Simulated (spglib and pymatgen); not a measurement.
Simulated powder pattern, Co Kα, λ = 1.79026 Å (kinematic, ideal powder, no thermal factors, no anomalous dispersion; the 14 strongest lines at most, above 1 %, up to 2θ = 90°):

| 2θ (°) | I/Imax (%) |
|---|---|
| 29.37 | 13 |
| 35.70 | 20 |
| 37.82 | 14 |
| 38.33 | 80 |
| 43.07 | 39 |
| 46.33 | 100 |
| 47.63 | 19 |
| 49.53 | 65 |
| 53.67 | 50 |
| 72.82 | 16 |
| 77.25 | 25 |
| 78.38 | 22 |
| 80.80 | 12 |
| 85.51 | 33 |

Q: To which candidate does the pattern belong?
A. Nb4CoSi, P4/mcc (No. 124), a = b = 6.2285 Å, c = 5.0232 Å, α = β = γ = 90.00°
B. Nb5SiB2, I4/mcm (No. 140), a = b = 6.2702 Å, c = 11.6804 Å, α = β = γ = 90.00°
C. NbCrSi, P-62m (No. 189), a = b = 6.6505 Å, c = 3.3223 Å, α = β = 90.00°, γ = 120.00°
D. Fe5SiB2, I4/mcm (No. 140), a = b = 5.5095 Å, c = 10.2795 Å, α = β = γ = 90.00°

A: B, Nb5SiB2, I4/mcm (No. 140), a = b = 6.2702 Å, c = 11.6804 Å, α = β = γ = 90.00°

Other candidates: NbCrSi, DFT-relaxed, Materials Project mp-9916; Nb4CoSi, DFT-relaxed, Materials Project mp-10003; Fe5SiB2, DFT-relaxed, Materials Project mp-1105372.

Coordinates from mp-1209930 of the Materials Project (computed, not measured). Analysis: spglib and pymatgen, 0.01 Å.
